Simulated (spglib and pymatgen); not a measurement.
EuVO$_{4}$ in I4₁/a

Space group I4₁/a, origin choice 1 (No. 88); a = b = 5.1098 Å, c = 11.3863 Å, α = β = γ = 90.00°

```json
[
 {"atom": "Eu", "site": "4a", "symmetry": "-4..", "x": "0.0000", "y": "0.0000", "z": "0.0000"},
 {"atom": "V", "site": "4b", "symmetry": "-4..", "x": "0.0000", "y": "0.0000", "z": "0.5000"},
 {"atom": "O", "site": "16f", "symmetry": "1", "x": "0.2510", "y": "0.3598", "z": "0.0811"}
]
```

In the conventional cell, repeated periodically, the V atom at (0.0000, 0.0000, 0.5000) of the first cell is removed; no atom relaxes.

Task: What space group results, and how do the sites split?

Result: Tetragonal, point group -4 (order 4, from 8), Pearson symbol tP23. Sites in one of the equivalent settings:

Space group P-4 (No. 81); a = 5.1098 Å, b = 5.1098 Å, c = 11.3863 Å, α = 90.00°, β = 90.00°, γ = 90.00°

```json
[
 {"atom": "Eu", "site": "2g", "symmetry": "2..", "x": "0.0000", "y": "0.5000", "z": "0.2500"},
 {"atom": "Eu", "site": "1a", "symmetry": "-4..", "x": "0.0000", "y": "0.0000", "z": "0.0000"},
 {"atom": "V", "site": "2g", "symmetry": "2..", "x": "0.5000", "y": "0.0000", "z": "0.2500"},
 {"atom": "V", "site": "1c", "symmetry": "-4..", "x": "0.5000", "y": "0.5000", "z": "0.0000"},
 {"atom": "O", "site": "4h", "symmetry": "1", "x": "0.2510", "y": "0.3598", "z": "0.0811"},
 {"atom": "O", "site": "4h", "symmetry": "1", "x": "0.3598", "y": "0.2490", "z": "0.3311"},
 {"atom": "O", "site": "4h", "symmetry": "1", "x": "0.7490", "y": "0.1402", "z": "0.1689"},
 {"atom": "O", "site": "4h", "symmetry": "1", "x": "0.2490", "y": "0.1402", "z": "0.5811"},
 {"atom": "Eu", "site": "1d", "symmetry": "-4..", "x": "0.5000", "y": "0.5000", "z": "0.5000"}
]
```

Coordinates from mp-1095395 of the Materials Project (computed, not measured). By spglib and pymatgen, symprec 0.01 Å.
